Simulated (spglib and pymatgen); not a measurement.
## BiPbBrO2 in I4mm

Space group I4mm (No. 107); a = b = 4.010 Å, c = 13.193 Å, α = β = γ = 90.00°

```json
[
 {"atom": "Bi", "site": "2a", "symmetry": "4mm", "x": "0.0000", "y": "0.0000", "z": "0.3404"},
 {"atom": "Pb", "site": "2a", "symmetry": "4mm", "x": "0.0000", "y": "0.0000", "z": "0.6522"},
 {"atom": "Br", "site": "2a", "symmetry": "4mm", "x": "0.0000", "y": "0.0000", "z": "0.9940"},
 {"atom": "O", "site": "4b", "symmetry": "2mm.", "x": "0.0000", "y": "0.5000", "z": "0.2567"}
]
```

Problem. List all atoms of the conventional cell.

Solution. 10 atoms, in fractional coordinates:

| atom | x | y | z |
|---|---|---|---|
| Bi | 0.0000 | 0.0000 | 0.3404 |
| Bi | 0.5000 | 0.5000 | 0.8404 |
| Pb | 0.0000 | 0.0000 | 0.6522 |
| Pb | 0.5000 | 0.5000 | 0.1522 |
| Br | 0.0000 | 0.0000 | 0.9940 |
| Br | 0.5000 | 0.5000 | 0.4940 |
| O | 0.0000 | 0.5000 | 0.2567 |
| O | 0.0000 | 0.5000 | 0.7567 |
| O | 0.5000 | 0.0000 | 0.2567 |
| O | 0.5000 | 0.0000 | 0.7567 |

The structure is the DFT-relaxed one (GGA, GGA+U or r2SCAN) of Materials Project entry mp-1227444. Analysis: spglib and pymatgen, 0.01 Å.
